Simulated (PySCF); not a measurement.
Gas-phase reaction: Ge(OH)₄ + GeH₂ ⇌ 2 O₂ + Ge₂H₆

Energies from PySCF, thermal terms from the rigid-rotor harmonic-oscillator model, ideal gas at 1 bar. † marks an energy on the PBE0/def2-TZVP geometry and frequencies; other levels use their own. Open shells (unrestricted): O₂ (multiplicity 3); the rest are closed-shell singlets. B3LYP is the form with VWN-RPA correlation. Ge: all electrons, no relativistic terms. Ge(OH)₄, GeH₂: computed as isolated molecules; such fragments, hydroxides, amides, oligomers or adducts are transient or little studied in the gas.

PBE/def2-SVP gives ΔH°(298 K) = 708 kJ.

Problem. What do M06-2X/def2-TZVP†, LDA/def2-TZVP†, B3LYP/def2-TZVP† give?

Solution. M06-2X/def2-TZVP†: 943 kJ; LDA/def2-TZVP†: 858 kJ; B3LYP/def2-TZVP†: 807 kJ. For scale, ΔH°(298 K) is 708 kJ at this level, 861 kJ at ωB97M-V/def2-TZVP†, and runs from 646 to 943 kJ over the 19 levels computed († marks an energy on the PBE0/def2-TZVP geometry).
